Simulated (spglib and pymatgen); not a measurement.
Simulated powder pattern, Cu Kα, λ = 1.54184 Å (kinematic, ideal powder, no thermal factors, no anomalous dispersion; the 14 strongest lines at most, above 1 %, up to 2θ = 90°):

```
2θ (°)  I/Imax (%)
------  ----------
37.35           25
41.21           25
42.86          100
56.82           14
67.36           16
76.25           17
79.64          2.6
82.12           19
83.23           14
89.48          2.7
```

### Question
Pick the candidate that matches the pattern.
A) B8Ru11, Pbam (No. 55), a = 11.6762 Å, b = 11.9659 Å, c = 2.8757 Å, α = β = γ = 90.00°
B) Be3Ru, P6₃/mmc (No. 194), a = b = 4.7776 Å, c = 3.7568 Å, α = β = 90.00°, γ = 120.00°
C) RuRh4, R-3m, hexagonal axes (No. 166), a = b = 2.7225 Å, c = 33.1426 Å, α = β = 90.00°, γ = 120.00°
D) NbRu3, P6₃/mmc (No. 194), a = b = 5.5604 Å, c = 4.3811 Å, α = β = 90.00°, γ = 120.00°

### Answer
D, NbRu3, P6₃/mmc (No. 194), a = b = 5.5604 Å, c = 4.3811 Å, α = β = 90.00°, γ = 120.00°

Other candidates: RuRh4, DFT-relaxed, Materials Project mp-1219522; B8Ru11, DFT-relaxed, Materials Project mp-505535; Be3Ru, DFT-relaxed, Materials Project mp-984612.

The structure is the DFT-relaxed one (GGA, GGA+U or r2SCAN) of Materials Project entry mp-1186229. Analysis: spglib and pymatgen, 0.01 Å.
